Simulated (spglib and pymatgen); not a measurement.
Space group P4₂/mnm (No. 136); a = 9.638 Å, b = 9.638 Å, c = 4.977 Å, α = 90.00°, β = 90.00°, γ = 90.00°

```json
[
 {"atom": "Mo", "site": "4f", "symmetry": "m.2m", "x": "0.3924", "y": "0.3924", "z": "0.0000"},
 {"atom": "Mo", "site": "8i", "symmetry": "m..", "x": "0.1296", "y": "0.4605", "z": "0.0000"},
 {"atom": "Mo", "site": "8j", "symmetry": "..m", "x": "0.1777", "y": "0.1777", "z": "0.2561"},
 {"atom": "Ru", "site": "2a", "symmetry": "m.mm", "x": "0.0000", "y": "0.0000", "z": "0.0000"},
 {"atom": "Ru", "site": "8i", "symmetry": "m..", "x": "0.0666", "y": "0.7345", "z": "0.0000"}
]
```

### Question
Expand the sites to the full conventional cell.

### Answer
30 atoms, in fractional coordinates:

```csv
atom,x,y,z
Mo,0.1076,0.8924,0.5000
Mo,0.3924,0.3924,0.0000
Mo,0.6076,0.6076,0.0000
Mo,0.8924,0.1076,0.5000
Mo,0.0395,0.6296,0.5000
Mo,0.1296,0.4605,0.0000
Mo,0.3704,0.9605,0.5000
Mo,0.4605,0.1296,0.0000
Mo,0.5395,0.8704,0.0000
Mo,0.6296,0.0395,0.5000
Mo,0.8704,0.5395,0.0000
Mo,0.9605,0.3704,0.5000
Mo,0.1777,0.1777,0.2561
Mo,0.1777,0.1777,0.7439
Mo,0.3223,0.6777,0.2439
Mo,0.3223,0.6777,0.7561
Mo,0.6777,0.3223,0.2439
Mo,0.6777,0.3223,0.7561
Mo,0.8223,0.8223,0.2561
Mo,0.8223,0.8223,0.7439
Ru,0.0000,0.0000,0.0000
Ru,0.5000,0.5000,0.5000
Ru,0.0666,0.7345,0.0000
Ru,0.2345,0.4334,0.5000
Ru,0.2655,0.9334,0.0000
Ru,0.4334,0.2345,0.5000
Ru,0.5666,0.7655,0.5000
Ru,0.7345,0.0666,0.0000
Ru,0.7655,0.5666,0.5000
Ru,0.9334,0.2655,0.0000
```

Coordinates from mp-1193202 of the Materials Project (computed, not measured). Analysis: spglib and pymatgen, 0.01 Å.
